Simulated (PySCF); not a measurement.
Gas-phase reaction: 3 CH3CN + 2 C3H6 (cyclic) → 3 CH2NH + 3 C3H4 (allene)

Energies from PySCF, thermal terms from the rigid-rotor harmonic-oscillator model, ideal gas at 1 bar. † marks an energy on the PBE0/def2-TZVP geometry and frequencies; other levels use their own. MP2 and CCSD(T) freeze the core. 6-31G* has spherical d functions here. All species are closed-shell singlets. CH2NH: computed as isolated molecules; such fragments, hydroxides, amides, oligomers or adducts are transient or little studied in the gas. MP2 isn't extrapolated to the basis-set limit; its ΔH°(298 K) is 642.8 kJ in def2-SVP and 592.5 kJ in def2-TZVPP. CCSD(T) isn't extrapolated to the basis-set limit; its ΔH°(298 K) is 548.8 kJ in def2-SVP and 511.2 kJ in def2-TZVPP. The harmonic model lacks anharmonicity and excited electronic states, which grow with temperature; levels with a mode under 35 cm⁻¹ are left out.

| level | ΔE electronic, kJ | ΔH°(298 K), kJ | ΔS°(298 K), J/K | ΔG°(1200 K), kJ |
|---|---|---|---|---|
| CCSD(T)/def2-TZVPP† | 538 | 511 | 208 | 255 |
| HF/6-31G* | 608 | 583 | 207 | 327 |
| HF/def2-TZVP† | 530 | 504 | 208 | 248 |
| MP2/def2-SVP† | 669 | 643 | 208 | 387 |
| PBE/def2-SVP | 522 | 496 | 208 | 240 |
| PBE0/def2-TZVP | 540 | 514 | 208 | 258 |
| ωB97X-V/def2-TZVP† | 568 | 542 | 208 | 286 |
ΔH° is lowest at PBE/def2-SVP and highest at MP2/def2-SVP†. No reference value is set beside these.
